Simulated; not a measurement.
Input (B3LYP-D3(BJ)/def2-TZVP):

Input for the program:
```yaml
crystal:
  periodic: [false, false, false]
  atoms:
    - {symbol: Al, position_ang: [0.61554173, -0.06111989, -0.17309377]}
    - {symbol: F, position_ang: [-0.58758638, 1.05964830, -0.74219183]}
    - {symbol: F, position_ang: [-0.30152945, -0.97136402, 0.99221616]}
basis:
  gaussian:
    orbitals: def2-TZVP
hamiltonian:
  xc: b3lyp
  dispersion: d3bj
total_charge: -1
phonons: {temperatures: {t_min: 298.15, t_max: 298.15, t_step: 100}}
```

Output:

```
Functional definition: B3LYP
integrals: 0.02 GiB planned
571 factors; their error is unknown
mean field: 0.23 GiB planned
mean field evaluation 1: about -12038.0206 eV, gradient 2.1e1 eV
mean field evaluation 2: about -12037.1417 eV, gradient 3.4e1 eV
mean field evaluation 4: about -12038.6950 eV, gradient 2.4e-1 eV
mean field evaluation 8: about -12038.7194 eV, gradient 2.5e-3 eV
mean field -12038.71936555 eV, -442.4147765469 hartree, gradient 2.4e-5 eV, S^2 0.000000; 0 other end points of the search recorded, 0 dependent functions left out
the calculation of the forces begins
reference -12038.71955305 eV, -442.4147834373 hartree; 16, 16 occupied and 83, 83 virtual orbitals, 571 factors
these checks for a lower state are left out or cut short: stability, starts, cluster_reference, orbital_swaps, neighbouring_geometries, increment
integrals: 0.02 GiB planned
571 factors; their error is unknown
mean field: 0.23 GiB planned
mean field evaluation 16: about -12038.7193 eV, gradient 1.1e-1 eV
mean field -12038.71932899 eV, -442.4147752034 hartree, gradient 2.2e-6 eV, S^2 0.000000; 0 other end points of the search recorded, 0 dependent functions left out
the calculation of the forces begins
reference -12038.71951645 eV, -442.4147820924 hartree; 16, 16 occupied and 83, 83 virtual orbitals, 571 factors
these checks for a lower state are left out or cut short: stability, starts, cluster_reference, orbital_swaps, neighbouring_geometries, increment
integrals: 0.02 GiB planned
571 factors; their error is unknown
mean field: 0.23 GiB planned
mean field -12038.71932945 eV, -442.4147752202 hartree, gradient 2.0e-6 eV, S^2 0.000000; 0 other end points of the search recorded, 0 dependent functions left out
the calculation of the forces begins
reference -12038.71951698 eV, -442.4147821120 hartree; 16, 16 occupied and 83, 83 virtual orbitals, 571 factors
these checks for a lower state are left out or cut short: stability, starts, cluster_reference, orbital_swaps, neighbouring_geometries, increment
integrals: 0.02 GiB planned
571 factors; their error is unknown
mean field: 0.23 GiB planned
mean field evaluation 32: about -12038.7193 eV, gradient 8.2e-5 eV
mean field -12038.71934131 eV, -442.4147756561 hartree, gradient 8.7e-7 eV, S^2 0.000000; 0 other end points of the search recorded, 0 dependent functions left out
the calculation of the forces begins
reference -12038.71952877 eV, -442.4147825453 hartree; 16, 16 occupied and 83, 83 virtual orbitals, 571 factors
these checks for a lower state are left out or cut short: stability, starts, cluster_reference, orbital_swaps, neighbouring_geometries, increment
integrals: 0.02 GiB planned
571 factors; their error is unknown
mean field: 0.23 GiB planned
mean field -12038.71933285 eV, -442.4147753453 hartree, gradient 1.1e-6 eV, S^2 0.000000; 0 other end points of the search recorded, 0 dependent functions left out
the calculation of the forces begins
reference -12038.71952039 eV, -442.4147822370 hartree; 16, 16 occupied and 83, 83 virtual orbitals, 571 factors
these checks for a lower state are left out or cut short: stability, starts, cluster_reference, orbital_swaps, neighbouring_geometries, increment
integrals: 0.02 GiB planned
571 factors; their error is unknown
mean field: 0.23 GiB planned
mean field -12038.71935157 eV, -442.4147760331 hartree, gradient 9.6e-7 eV, S^2 0.000000; 0 other end points of the search recorded, 0 dependent functions left out
the calculation of the forces begins
reference -12038.71953909 eV, -442.4147829245 hartree; 16, 16 occupied and 83, 83 virtual orbitals, 571 factors
these checks for a lower state are left out or cut short: stability, starts, cluster_reference, orbital_swaps, neighbouring_geometries, increment
integrals: 0.02 GiB planned
571 factors; their error is unknown
mean field: 0.23 GiB planned
mean field -12038.71935181 eV, -442.4147760421 hartree, gradient 9.8e-7 eV, S^2 0.000000; 0 other end points of the search recorded, 0 dependent functions left out
the calculation of the forces begins
reference -12038.71953928 eV, -442.4147829315 hartree; 16, 16 occupied and 83, 83 virtual orbitals, 571 factors
Total energy: -12038.76769757 eV, -442.4165527157 hartree
Atom 0 at     0.615542    -0.061120    -0.173094 Å, force    -0.000592     0.000059     0.000166 eV/Å
Atom 1 at    -0.587586     1.059648    -0.742192 Å, force     0.000498    -0.001461     0.001140 eV/Å
Atom 2 at    -0.301529    -0.971364     0.992216 Å, force     0.000094     0.001403    -0.001306 eV/Å
Dipole moment:    -0.311709     0.030951     0.087654 e Å
Vibrations: 255.79 625.58 640.06 cm⁻¹, zero-point energy 0.094317 eV
```
